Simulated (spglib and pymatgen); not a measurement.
```cif
data_Pt2Zn6
_chemical_formula_sum 'Zn6 Pt2'
_space_group_name_H-M_alt 'I4/mmm'
_space_group_IT_number 139
_space_group_name_Hall '-I 4 2'
_cell_length_a 3.74276
_cell_length_b 3.74276
_cell_length_c 7.97515
_cell_angle_alpha 90.000
_cell_angle_beta 90.000
_cell_angle_gamma 90.000
loop_
_atom_site_label
_atom_site_type_symbol
_atom_site_symmetry_multiplicity
_atom_site_Wyckoff_symbol
_atom_site_fract_x
_atom_site_fract_y
_atom_site_fract_z
_atom_site_occupancy
Zn1 Zn 4 d 0.00000 0.50000 0.25000 1
Zn2 Zn 2 b 0.00000 0.00000 0.50000 1
Pt1 Pt 2 a 0.00000 0.00000 0.00000 1
```

Describe the stacking of atomic layers parallel to (001) and the surface mesh of an ideal cut.

Surface mesh 3.743 Å × 3.743 Å, angle 90.0°, area 14.01 Å². The stacking repeats (up to a lateral shift) every 3.988 Å. Layers (atoms within 0.1 Å grouped), per mesh:

```
layer  height (Å)  atoms  gap to next (Å)
-----  ----------  -----  ---------------
1            0.00    Zn2             1.99
2            1.99  Pt Zn             1.99
```

Coordinates from mp-865355 of the Materials Project (computed, not measured). (spglib and pymatgen; tolerance 0.01 Å.)
